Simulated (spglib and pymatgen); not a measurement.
Space group Fm-3m (No. 225); a = b = c = 17.316 Å, α = β = γ = 90.00°

```csv
atom,site,symmetry,x,y,z
Sr,32f,.3m,0.1307,0.1307,0.1307
Sr,48i,m.m2,0.1672,0.1672,0.5000
Sr,4b,m-3m,0.5000,0.5000,0.5000
Sr,4a,m-3m,0.0000,0.0000,0.0000
Ga,32f,.3m,0.3063,0.3063,0.3063
Sn,24e,4m.m,0.0000,0.0000,0.2168
```

Primitive lattice vectors (Å):
```
0.0000  8.6581  8.6581
8.6581  0.0000  8.6581
8.6581  8.6581  0.0000
```

Question: Give the reciprocal lattice vectors (with 2π) and the volume of the Brillouin zone.

Answer: rows in 1/Å:
```
-0.3628   0.3628   0.3628
 0.3628  -0.3628   0.3628
 0.3628   0.3628  -0.3628
```

Zone volume 0.1911 Å⁻³.

Question: Reduce the Γ-centred 4×4×4 Monkhorst–Pack mesh by symmetry and time reversal: how many points are left?

Answer: 8 of 64.

Coordinates from mp-567959 of the Materials Project (computed, not measured). By spglib and pymatgen, symprec 0.01 Å.
